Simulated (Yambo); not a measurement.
Input:

```
K2NaCoF6
1.0
    0.00000     4.14146     4.14146
    4.14146     0.00000     4.14146
    4.14146     4.14146     0.00000
F Na K Co
6 1 2 1
Cartesian
  4.14146   4.14146   1.87351
  4.14146   4.14146   6.40941
  1.87351   4.14146   4.14146
  6.40941   4.14146   4.14146
  4.14146   1.87351   4.14146
  4.14146   6.40941   4.14146
  4.14146   4.14146   4.14146
  2.07073   2.07073   2.07073
  6.21219   6.21219   6.21219
  0.00000   0.00000   0.00000
```

Workflow: LDA (Quantum ESPRESSO, PseudoDojo norm-conserving, 96 Ry, without SOC), then G0W0 in Yambo (2×2×2 Γ-centred k mesh, bands 6 to 221 and a 7 Ry block in the screening, 221 bands in G with the Bruneval-Gonze terminator, plasmon pole fitted at 27.2 eV).

**Question.** Give the LDA and G0W0 gaps between the band edges found on this mesh, and say where the edges lie.

**Answer.** Edges: X → X. LDA: 0.88 eV; G0W0: 4.57 eV. Nearest settings tried, and what they do to the gap: 176 bands in W, 176 bands in G: +26 meV; 6 Ry block (283 vectors against 331): +41 meV; 4×4×4 mesh: +43 meV. So the settings aren't converged at that level. The k mesh is coarse. The 3d shell has no Hubbard U; the runs are without spin polarisation, and magnetic order was not tried.

Geometry of the Materials Project entry, not relaxed at this level.

The structure is a Materials Project entry; no match was found in the copy of COD used, and its stability was not checked.
